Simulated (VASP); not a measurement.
# Lattice of MnAs across functionals and dispersion corrections, part 3 of 9

How close do the usual functionals, with and without dispersion, come to the cell of MnAs? The start is a cell from a database of measured crystal structures.

VASP 6.6.1, plane waves and PAW; the level of theory is named at each step.

Still holding for the runs below: The k-mesh is coarse for a metal. A U on the itinerant d states of such a compound is hard to justify; it moves the bands at the Fermi level and favours large moments.

So far. Step 2 (Magnetic order: ferromagnetic): The run ends ferromagnetic with a largest moment of 4.01 μB, and the mesh shows no gap. Step 3 (Magnetic order: antiferromagnetic within the cell): The energy lies +92.6 meV an atom from the first pattern. The run ends antiferromagnetic with a largest moment of 3.93 μB, and the mesh shows no gap.

The database entry behind the starting cell differs from later determinations by our own check (0.1 to 0.3 % short, probably kX units), so it need not match the best structure at ambient conditions.

### 4. Magnetic order: antiferromagnetic, q = (0, 0, 1/2)

Level of this step: LDA, DFT+U (Mn d 4 eV), spin-polarised from an antiferromagnetic start; plane waves and PAW (Mn_pv, As) (VASP).

System of this step: MnAs. Symmetry: P6_3/mmc, No. 194, hexagonal system. The conventional cell has a = 3.710 Å, b = 3.710 Å, c = 5.691 Å, α = 90.00°, β = 90.00°, γ = 120.00°. Mn has 6 As at 2.57 Å and 2 Mn at 2.85 Å nearest. As has 6 Mn at 2.57 Å nearest. Farther neighbours are not listed.

Next, a pattern with opposite moments, which needs a doubled cell; q is given in the reciprocal vectors of the primitive cell.

INCAR

```
SYSTEM = MnAs
PREC = Accurate
ENCUT = 400
EDIFF = 1E-06
NELM = 100
ISMEAR = -1
SIGMA = 0.05
LREAL = .FALSE.
ALGO = Normal
GGA = CA
NBANDS = 48
ISPIN = 2
MAGMOM = 4 -4 4 -4 0 0 0 0
LDAU = .TRUE.
LDAUTYPE = 2
LDAUL = 2 -1
LDAUU = 4 0
LDAUJ = 0 0
LDAUPRINT = 1
LASPH = .TRUE.
LMAXMIX = 4
LORBIT = 11
LWAVE = .FALSE.
LCHARG = .FALSE.
KPAR = 8
ISIF = 2
```

POSCAR

```
MnAs
1.0
    3.7100000000      0.0000000000      0.0000000000
   -1.8550000000      3.2129542480      0.0000000000
    0.0000000000      0.0000000000     11.3820000000
Mn As
4 4
Direct
    0.0000000000      0.0000000000      0.0000000000
    0.0000000000      0.0000000000      0.5000000000
    0.0000000000      0.0000000000      0.2500000000
    0.0000000000      0.0000000000      0.7500000000
    0.3333333333      0.6666666667      0.1250000000
    0.3333333333      0.6666666667      0.6250000000
    0.6666666667      0.3333333333      0.3750000000
    0.6666666667      0.3333333333      0.8750000000
```

KPOINTS

```
Automatic mesh
0
Gamma
7 7 2
0 0 0
```

Potentials, in the order of the species: Mn_pv and As (PBE family, release 64).

Run with:

```sh
$ mpirun -np 8 vasp_std
```

Output:

```text
[banner, memory and clock lines left out]
running    8 mpi-ranks, on    1 nodes
 distrk:  each k-point on    1 cores,    8 groups
 distr:  one band on    1 cores,    1 groups

 POSCAR found type information on POSCAR MnAs
 POSCAR found :  2 types and       8 ions
 [... a notice as in an earlier step ...]

 [... a notice as in an earlier step ...]

 LDA part: xc-table for (Slater(with rela. corr.)+CA(PZ))
 , standard interpolation
 POSCAR, INCAR and KPOINTS ok, starting setup
 FFT: planning ... GRIDC
 FFT: planning ... GRID_SOFT
 FFT: planning ... GRID
 WAVECAR not read
 entering main loop
       N       E                     dE             d eps       ncg     rms          rms(c)
DAV:   1     0.717378959007E+03    0.71738E+03   -0.33828E+04  3512   0.136E+03
DAV:   2     0.714686154928E+01   -0.71023E+03   -0.68287E+03  3176   0.422E+02
DAV:   3    -0.518276217494E+02   -0.58974E+02   -0.56850E+02  3888   0.125E+02
DAV:   4    -0.540149007042E+02   -0.21873E+01   -0.21750E+01  3496   0.221E+01
DAV:   5    -0.540480348155E+02   -0.33134E-01   -0.33114E-01  3688   0.327E+00    0.241E+01
DAV:   6    -0.533769634353E+02    0.67107E+00   -0.74694E+01  3616   0.709E+01    0.282E+01
DAV:   7    -0.517820617944E+02    0.15949E+01   -0.14232E+01  3328   0.319E+01    0.955E+00
DAV:   8    -0.519329278855E+02   -0.15087E+00   -0.18966E+00  3864   0.831E+00    0.584E+00
DAV:   9    -0.518264184987E+02    0.10651E+00   -0.23505E-01  3936   0.421E+00    0.274E+00
DAV:  10    -0.518773650616E+02   -0.50947E-01   -0.54109E-02  3560   0.174E+00    0.171E+00
DAV:  11    -0.519050747230E+02   -0.27710E-01   -0.37827E-02  3960   0.124E+00    0.472E-01
DAV:  12    -0.519060050512E+02   -0.93033E-03   -0.46054E-03  3408   0.361E-01    0.173E-01
DAV:  13    -0.519062514547E+02   -0.24640E-03   -0.39423E-04  3784   0.104E-01    0.510E-02
DAV:  14    -0.519062620016E+02   -0.10547E-04   -0.90388E-05  3536   0.569E-02    0.423E-02
DAV:  15    -0.519062729749E+02   -0.10973E-04   -0.20452E-05  3288   0.304E-02    0.158E-02
DAV:  16    -0.519062755911E+02   -0.26162E-05   -0.26551E-06  2904   0.123E-02    0.582E-03
DAV:  17    -0.519062758356E+02   -0.24450E-06   -0.82462E-07  1736   0.514E-03
   1 F= -.51906276E+02 E0= -.51891770E+02  d E =-.290126E-01  mag=     0.0000
```

Wall time 15 s (8 MPI ranks of Intel Xeon 6975P-C (Granite Rapids), shared host); peak memory 2.2 GiB.

Parts of OUTCAR (step 4):

```text
  LATTYP: Found a hexagonal cell.
 ALAT       =     3.7100000000
 C/A-ratio  =     3.0679245283

 Found     16 irreducible k-points:

   k-points           NKPTS =     16   k-points in BZ     NKDIM =     16   number of bands    NBANDS=     48

   dimension x,y,z NGX =    24 NGY =   24 NGZ =   80
   dimension x,y,z NGXF=    48 NGYF=   48 NGZF=  160

   ENCUT  =  400.0 eV  29.40 Ry    5.42 a.u.   6.05  6.05 18.56*2*pi/ulx,y,z

   NELECT =      72.0000    total number of electrons

atom =   1  type =  1  l = 2

 onsite density matrix

spin component  1

  0.8983  0.0000  0.0000  0.0275 -0.0000
  0.0000  0.8784 -0.0000  0.0000  0.0275
  0.0000 -0.0000  0.9073 -0.0000 -0.0000
  0.0275  0.0000 -0.0000  0.8784  0.0000
 -0.0000  0.0275 -0.0000  0.0000  0.8983

spin component  2

  0.0988 -0.0000  0.0000 -0.0707 -0.0000
 -0.0000  0.1465  0.0000  0.0000 -0.0707
  0.0000  0.0000  0.0802 -0.0000 -0.0000
 -0.0707  0.0000 -0.0000  0.1465 -0.0000
 -0.0000 -0.0707 -0.0000 -0.0000  0.0988

 occupancies and eigenvectors

  o =  0.0481  v =  0.0000  0.0000  0.0000  0.0000  0.0000 -0.0000  0.5833  0.0000 -0.0000  0.8123      0.0000  0.0000  0.0000  0.0000  0.0000  0.0000  0.0000  0.0000  0.0000  0.0000
  o =  0.0481  v =  0.0000  0.0000  0.0000  0.0000  0.0000  0.8123  0.0000  0.0000  0.5833  0.0000      0.0000  0.0000  0.0000  0.0000  0.0000  0.0000  0.0000  0.0000  0.0000  0.0000
  o =  0.0802  v =  0.0000  0.0000  0.0000  0.0000  0.0000  0.0000  0.0000 -1.0000 -0.0000  0.0000      0.0000  0.0000  0.0000  0.0000  0.0000  0.0000  0.0000  0.0000  0.0000  0.0000
  o =  0.1973  v =  0.0000  0.0000  0.0000  0.0000  0.0000  0.0000  0.8123  0.0000 -0.0000 -0.5833      0.0000  0.0000  0.0000  0.0000  0.0000  0.0000  0.0000  0.0000  0.0000  0.0000
  o =  0.1973  v =  0.0000  0.0000  0.0000  0.0000  0.0000 -0.5833  0.0000  0.0000  0.8123 -0.0000      0.0000  0.0000  0.0000  0.0000  0.0000  0.0000  0.0000  0.0000  0.0000  0.0000
  o =  0.8591  v =  0.0000  0.8187 -0.0000 -0.0000 -0.5742  0.0000  0.0000  0.0000  0.0000  0.0000      0.0000  0.0000  0.0000  0.0000  0.0000  0.0000  0.0000  0.0000  0.0000  0.0000
  o =  0.8591  v =  0.5742 -0.0000  0.0000 -0.8187  0.0000  0.0000  0.0000  0.0000  0.0000  0.0000      0.0000  0.0000  0.0000  0.0000  0.0000  0.0000  0.0000  0.0000  0.0000  0.0000
  o =  0.9073  v =  0.0000 -0.0000 -1.0000  0.0000 -0.0000  0.0000  0.0000  0.0000  0.0000  0.0000      0.0000  0.0000  0.0000  0.0000  0.0000  0.0000  0.0000  0.0000  0.0000  0.0000
  o =  0.9176  v = -0.0000  0.5742 -0.0000 -0.0000  0.8187  0.0000  0.0000  0.0000  0.0000  0.0000      0.0000  0.0000  0.0000  0.0000  0.0000  0.0000  0.0000  0.0000  0.0000  0.0000
  o =  0.9176  v =  0.8187  0.0000 -0.0000  0.5742  0.0000  0.0000  0.0000  0.0000  0.0000  0.0000      0.0000  0.0000  0.0000  0.0000  0.0000  0.0000  0.0000  0.0000  0.0000  0.0000

atom =   2  type =  1  l = 2

 onsite density matrix

spin component  1

spin component  2

  0.8983 -0.0000  0.0000  0.0275 -0.0000
 -0.0000  0.8784 -0.0000 -0.0000  0.0275
  0.0000 -0.0000  0.9073 -0.0000 -0.0000
  0.0275 -0.0000 -0.0000  0.8784  0.0000
 -0.0000  0.0275 -0.0000  0.0000  0.8983

 occupancies and eigenvectors

  o =  0.0481  v = -0.0000  0.5833  0.0000 -0.0000  0.8123  0.0000  0.0000  0.0000  0.0000  0.0000      0.0000  0.0000  0.0000  0.0000  0.0000  0.0000  0.0000  0.0000  0.0000  0.0000
  o =  0.0481  v =  0.8123  0.0000  0.0000  0.5833  0.0000  0.0000  0.0000  0.0000  0.0000  0.0000      0.0000  0.0000  0.0000  0.0000  0.0000  0.0000  0.0000  0.0000  0.0000  0.0000
  o =  0.0802  v =  0.0000 -0.0000  1.0000  0.0000 -0.0000  0.0000  0.0000  0.0000  0.0000  0.0000      0.0000  0.0000  0.0000  0.0000  0.0000  0.0000  0.0000  0.0000  0.0000  0.0000
  o =  0.1973  v = -0.0000 -0.8123 -0.0000  0.0000  0.5833  0.0000  0.0000  0.0000  0.0000  0.0000      0.0000  0.0000  0.0000  0.0000  0.0000  0.0000  0.0000  0.0000  0.0000  0.0000
  o =  0.1973  v = -0.5833  0.0000  0.0000  0.8123 -0.0000  0.0000  0.0000  0.0000  0.0000  0.0000      0.0000  0.0000  0.0000  0.0000  0.0000  0.0000  0.0000  0.0000  0.0000  0.0000
  o =  0.8591  v =  0.0000  0.0000  0.0000  0.0000  0.0000  0.0000  0.8187 -0.0000 -0.0000 -0.5742      0.0000  0.0000  0.0000  0.0000  0.0000  0.0000  0.0000  0.0000  0.0000  0.0000
  o =  0.8591  v =  0.0000  0.0000  0.0000  0.0000  0.0000  0.5742  0.0000 -0.0000 -0.8187  0.0000      0.0000  0.0000  0.0000  0.0000  0.0000  0.0000  0.0000  0.0000  0.0000  0.0000
  o =  0.9073  v =  0.0000  0.0000  0.0000  0.0000  0.0000  0.0000 -0.0000 -1.0000  0.0000 -0.0000      0.0000  0.0000  0.0000  0.0000  0.0000  0.0000  0.0000  0.0000  0.0000  0.0000
  o =  0.9176  v =  0.0000  0.0000  0.0000  0.0000  0.0000  0.0000  0.5742 -0.0000  0.0000  0.8187      0.0000  0.0000  0.0000  0.0000  0.0000  0.0000  0.0000  0.0000  0.0000  0.0000
  o =  0.9176  v =  0.0000  0.0000  0.0000  0.0000  0.0000 -0.8187  0.0000 -0.0000 -0.5742  0.0000      0.0000  0.0000  0.0000  0.0000  0.0000  0.0000  0.0000  0.0000  0.0000  0.0000

atom =   3  type =  1  l = 2

 onsite density matrix

spin component  1

  0.8983  0.0000  0.0000 -0.0275 -0.0000
  0.0000  0.8784  0.0000  0.0000 -0.0275
  0.0000  0.0000  0.9073  0.0000 -0.0000
 -0.0275  0.0000  0.0000  0.8784 -0.0000
 -0.0000 -0.0275 -0.0000 -0.0000  0.8983

spin component  2

  0.0988  0.0000  0.0000  0.0707 -0.0000
[...]
o =  0.0802  v =  0.0000  0.0000  1.0000 -0.0000 -0.0000  0.0000  0.0000  0.0000  0.0000  0.0000      0.0000  0.0000  0.0000  0.0000  0.0000  0.0000  0.0000  0.0000  0.0000  0.0000
  o =  0.1973  v = -0.0000  0.8123 -0.0000 -0.0000  0.5833  0.0000  0.0000  0.0000  0.0000  0.0000      0.0000  0.0000  0.0000  0.0000  0.0000  0.0000  0.0000  0.0000  0.0000  0.0000
  o =  0.1973  v = -0.5833 -0.0000 -0.0000 -0.8123 -0.0000  0.0000  0.0000  0.0000  0.0000  0.0000      0.0000  0.0000  0.0000  0.0000  0.0000  0.0000  0.0000  0.0000  0.0000  0.0000
  o =  0.8591  v =  0.0000  0.0000  0.0000  0.0000  0.0000 -0.0000 -0.8187 -0.0000 -0.0000 -0.5742      0.0000  0.0000  0.0000  0.0000  0.0000  0.0000  0.0000  0.0000  0.0000  0.0000
  o =  0.8591  v =  0.0000  0.0000  0.0000  0.0000  0.0000  0.5742 -0.0000 -0.0000  0.8187 -0.0000      0.0000  0.0000  0.0000  0.0000  0.0000  0.0000  0.0000  0.0000  0.0000  0.0000
  o =  0.9073  v =  0.0000  0.0000  0.0000  0.0000  0.0000 -0.0000 -0.0000  1.0000  0.0000  0.0000      0.0000  0.0000  0.0000  0.0000  0.0000  0.0000  0.0000  0.0000  0.0000  0.0000
  o =  0.9176  v =  0.0000  0.0000  0.0000  0.0000  0.0000 -0.0000  0.5742  0.0000  0.0000 -0.8187      0.0000  0.0000  0.0000  0.0000  0.0000  0.0000  0.0000  0.0000  0.0000  0.0000
  o =  0.9176  v =  0.0000  0.0000  0.0000  0.0000  0.0000  0.8187  0.0000  0.0000 -0.5742 -0.0000      0.0000  0.0000  0.0000  0.0000  0.0000  0.0000  0.0000  0.0000  0.0000  0.0000

 E-fermi :   6.6627

 spin component 1
 k-point     1 :       0.0000    0.0000    0.0000
  band No.  band energies     occupation
    ...
     29       4.6726      1.00000
     30       4.7252      1.00000
     31       4.7252      1.00000
     32       6.2242      0.99984
     33       6.2242      0.99984
     34       7.1896      0.00003
     35       7.1896      0.00003
     36       7.6209      0.00000
     37       7.8561      0.00000
     38       7.8561      0.00000
    ...

 k-point     2 :       0.1429    0.0000    0.0000
  band No.  band energies     occupation
    ...
     31       4.7255      1.00000
     32       5.6106      1.00000
     33       5.8480      1.00000
     34       6.1566      0.99996
     35       6.4237      0.99166
     36       6.9127      0.00668
     37       7.6636      0.00000
     38       7.7008      0.00000
     39       7.8455      0.00000
     40       8.5758      0.00000
    ...

 k-point     3 :       0.2857    0.0000    0.0000
  band No.  band energies     occupation
    ...
     32       4.6108      1.00000
     33       5.4295      1.00000
     34       5.4712      1.00000
     35       5.9442      1.00000
     36       5.9962      1.00000
     37       6.9181      0.00601
     38       7.3179      0.00000
     39       7.5432      0.00000
     40       8.5187      0.00000
     41       8.5757      0.00000
    ...

 k-point     4 :       0.4286    0.0000    0.0000
  band No.  band energies     occupation
    ...
     32       4.4229      1.00000
     33       4.5268      1.00000
     34       4.7004      1.00000
     35       5.7263      1.00000
     36       6.0117      1.00000
     37       6.8716      0.01509
     38       7.1331      0.00008
     39       7.4428      0.00000
     40       8.4364      0.00000
     41       8.7479      0.00000
    ...

  Total        1.0765049      1.0765049      0.5561889      0.0000000      0.0000000      0.0000000
  in kB       12.7124591     12.7124591      6.5680416      0.0000000      0.0000000      0.0000000
  external PRESSURE =      10.6643199 kB  Pullay stress =       0.0000000 kB

  energy-cutoff  :      400.00
  volume of cell :      135.67
      direct lattice vectors                 reciprocal lattice vectors
     3.710000000  0.000000000  0.000000000     0.269541779  0.155620019  0.000000000
    -1.855000000  3.212954248  0.000000000     0.000000000  0.311240037  0.000000000
     0.000000000  0.000000000 11.382000000     0.000000000  0.000000000  0.087858021

 POSITION                                       TOTAL-FORCE (eV/Angst)
 -----------------------------------------------------------------------------------
      0.00000      0.00000      0.00000        -0.000000      0.000000     -0.415772
      0.00000      0.00000      5.69100        -0.000000      0.000000     -0.415772
      0.00000      0.00000      2.84550        -0.000000      0.000000      0.415772
      0.00000      0.00000      8.53650        -0.000000      0.000000      0.415772
     -0.00000      2.14197      1.42275        -0.000000     -0.000000      0.000000
     -0.00000      2.14197      7.11375        -0.000000      0.000000      0.000000
      1.85500      1.07098      4.26825         0.000000     -0.000000      0.000000
      1.85500      1.07098      9.95925         0.000000     -0.000000      0.000000
 -----------------------------------------------------------------------------------
    total drift:                                0.000000     -0.000000      0.000000

  FREE ENERGIE OF THE ION-ELECTRON SYSTEM (eV)
  ---------------------------------------------------
  free  energy   TOTEN  =       -51.9062758356 eV

  energy  without entropy=      -51.8772632303  energy(sigma->0) =      -51.89176953

 total charge
# of ion       s       p       d       tot
------------------------------------------
    1        0.294   6.274   5.008  11.576
    2        0.294   6.274   5.008  11.576
    3        0.294   6.274   5.008  11.576
    4        0.294   6.274   5.008  11.576
    5        1.255   1.541   0.043   2.838
    6        1.255   1.541   0.043   2.838
    7        1.229   1.585   0.041   2.855
    8        1.229   1.585   0.041   2.855
--------------------------------------------------
tot          6.146  31.348  20.198  57.691

 magnetization (x)
# of ion       s       p       d       tot
------------------------------------------
    1        0.035   0.037   3.882   3.954
    2       -0.035  -0.037  -3.882  -3.954
    3        0.035   0.037   3.882   3.954
    4       -0.035  -0.037  -3.882  -3.954
    5        0.019  -0.202   0.009  -0.174
    6       -0.019   0.202  -0.009   0.174
    7        0.000   0.000   0.000   0.000
    8        0.000   0.000   0.000   0.000
--------------------------------------------------
tot          0.000  -0.000   0.000  -0.000

[... 2 parts as in an earlier step ...]

[... 6 further parts left out ...]
```

Numbers from this step:

| Item | Value |
| --- | --- |
| electrons | 72 |
| bands | 48 |
| irreducible k-points | 16 |
| symmetry operations | 12 |
| free energy (TOTEN) | -51.9063 eV |
| energy at zero smearing | -51.8918 eV |
| Fermi energy | 6.663 eV |
| pressure | 1.066 GPa |

Spin moment in the PAW sphere by atom:

```csv
atom,spin moment in the PAW sphere (μB)
Mn1,3.95
Mn2,-3.95
Mn3,3.95
Mn4,-3.95
As5,-0.17
As6,0.17
As7,0.00
As8,0.00
```

Force by atom:

```csv
atom,x (eV/Å),y (eV/Å),z (eV/Å),size
Mn1,0.000,0.000,-0.416,0.416
Mn2,0.000,0.000,-0.416,0.416
Mn3,0.000,0.000,0.416,0.416
Mn4,0.000,0.000,0.416,0.416
As5,0.000,0.000,0.000,0.000
As6,0.000,0.000,0.000,0.000
As7,0.000,0.000,0.000,0.000
As8,0.000,0.000,0.000,0.000
```

The energy lies +51.0 meV an atom from the first pattern. The run ends antiferromagnetic with a largest moment of 3.95 μB, and the mesh shows no gap.

(Part 3 of 9 ends here.)

[Lines on the potential files, build, host, timing and source positions are cut from VASP's logs without a mark.]

[Logs are printed without paths, hosts, clocks, repeated set-up lines and the standing remarks that a program may print on its own settings, such as how far it seeks lower states.]

[Hosts, paths, dates, database ids (printed as entryN), source tags and the programs' standing remarks are cut or masked in the printed files.]

[A measured line is paired with the nearest computed mode of its activity, which favours agreement.]

[In band tables of VASP the shares of atoms and orbitals are scaled to a sum of 1 inside the atoms' spheres.]
